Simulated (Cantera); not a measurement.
Source: NASA polynomial tables (part measured, part estimated), evaluated in Cantera. Values are per mole of reaction as written; species without (g) are pure solids or liquids, kept so even where they would boil at 1 bar.

Li(g) + F(g) ⇌ LiF

```tsv
T (K)	ΔH° (kJ)	ΔS° (J/K)	ΔG° (kJ)	log10 K	condensed phases
300	…	…	…	…	LiF(s)
825	-851.6	-255.5	-640.9	40.58	LiF(s)
975	-849.3	-252.9	-602.8	32.29	LiF(s)
1125	…	…	…	…	LiF(l)
1275	-816.1	-223.3	-531.4	21.77	LiF(l)
1425	-812.8	-220.8	-498.1	18.26	LiF(l)
1575	…	…	…	…	LiF(l)
```

Task: What belongs in the gaps?

Result: 
- 300, ΔH° (kJ): -855.6
- 300, ΔS° (J/K): -261.8
- 300, ΔG° (kJ): -777.1
- 300, log10 K: 135.30
- 1125, ΔH° (kJ): -819.4
- 1125, ΔS° (J/K): -226.1
- 1125, ΔG° (kJ): -565.1
- 1125, log10 K: 26.24
- 1575, ΔH° (kJ): -809.4
- 1575, ΔS° (J/K): -218.5
- 1575, ΔG° (kJ): -465.2
- 1575, log10 K: 15.43
